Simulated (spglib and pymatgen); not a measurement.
La(Mo₃Se₄)₂: one structure

The cell below is in an arbitrary setting: basis, origin, orientation and order of atoms are not standard.

```cif
data_LaMo6Se8
_chemical_formula_sum 'La1 Mo6 Se8'
_space_group_name_H-M_alt 'P 1'
_space_group_IT_number 1
_cell_length_a 9.56987
_cell_length_b 12.14127
_cell_length_c 6.84883
_cell_angle_alpha 126.222
_cell_angle_beta 134.319
_cell_angle_gamma 90.000
loop_
_space_group_symop_operation_xyz
  'x, y, z'
loop_
_atom_site_label
_atom_site_type_symbol
_atom_site_fract_x
_atom_site_fract_y
_atom_site_fract_z
_atom_site_occupancy
La1 La 0.53656 0.90534 0.80751 1
Mo1 Mo 0.21244 0.34382 0.34469 1
Mo2 Mo 0.72198 0.66794 0.31705 1
Mo3 Mo 0.86068 0.46686 0.27033 1
Mo4 Mo 0.39786 0.32816 0.85423 1
Mo5 Mo 0.35114 0.14274 0.29797 1
Mo6 Mo 0.67526 0.48252 0.76079 1
Se1 Se 0.27916 0.52699 0.92513 1
Se2 Se 0.53656 0.14812 0.80751 1
Se3 Se 0.90414 0.02629 0.91769 1
Se4 Se 0.16154 0.15197 0.80007 1
Se5 Se 0.79396 0.28369 0.68989 1
Se6 Se 0.91158 0.65871 0.81495 1
Se7 Se 0.53656 0.66255 0.80751 1
Se8 Se 0.16898 0.78439 0.69733 1
```

**Question.** What is the symmetry of this crystal? Give space group, standard cell and sites.

**Answer.** Trigonal, point group -3, Pearson symbol hR15; the primitive cell holds 15 atoms. Sites, in one of the equivalent choices of origin:

Space group R-3, hexagonal axes (No. 148); a = 9.570 Å, b = 9.570 Å, c = 12.141 Å, α = 90.00°, β = 90.00°, γ = 120.00°

| atom | site | symmetry | x | y | z |
|---|---|---|---|---|---|
| La | 3a | -3. | 0.0000 | 0.0000 | 0.0000 |
| Mo | 18f | 1 | 0.1543 | 0.1698 | 0.4072 |
| Se | 18f | 1 | 0.0367 | 0.3309 | 0.0842 |
| Se | 6c | 3. | 0.0000 | 0.0000 | 0.2428 |

The structure is the DFT-relaxed one (GGA, GGA+U or r2SCAN) of Materials Project entry mp-37784. (spglib and pymatgen; tolerance 0.01 Å.)
